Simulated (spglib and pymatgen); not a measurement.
## Sr₂MnO₄ in I4/mmm

```cif
data_Mn2O8Sr4
_chemical_formula_sum 'Sr4 Mn2 O8'
_space_group_name_H-M_alt 'I4/mmm'
_space_group_IT_number 139
_space_group_name_Hall '-I 4 2'
_cell_length_a 3.80336
_cell_length_b 3.80336
_cell_length_c 12.44941
_cell_angle_alpha 90.000
_cell_angle_beta 90.000
_cell_angle_gamma 90.000
loop_
_atom_site_label
_atom_site_type_symbol
_atom_site_symmetry_multiplicity
_atom_site_Wyckoff_symbol
_atom_site_fract_x
_atom_site_fract_y
_atom_site_fract_z
_atom_site_occupancy
Sr1 Sr 4 e 0.00000 0.00000 0.35610 1
Mn1 Mn 2 a 0.00000 0.00000 0.00000 1
O1 O 4 e 0.00000 0.00000 0.15509 1
O2 O 4 c 0.00000 0.50000 0.00000 1
```

Problem. Do the factor-group analysis of the Γ-point phonons.

Solution. Point group 4/mmm, 7 atoms in the primitive cell, 21 modes. Γ = 2A1g + 2Eg + 4A2u + B2u + 5Eu. Acoustic: A2u + Eu. IR active: 3A2u + 4Eu. Raman active: 2A1g + 2Eg. Silent: B2u. (Labels as in phonopy's character tables, standard setting.)

Coordinates from mp-18978 of the Materials Project (computed, not measured). (spglib and pymatgen; tolerance 0.01 Å.)
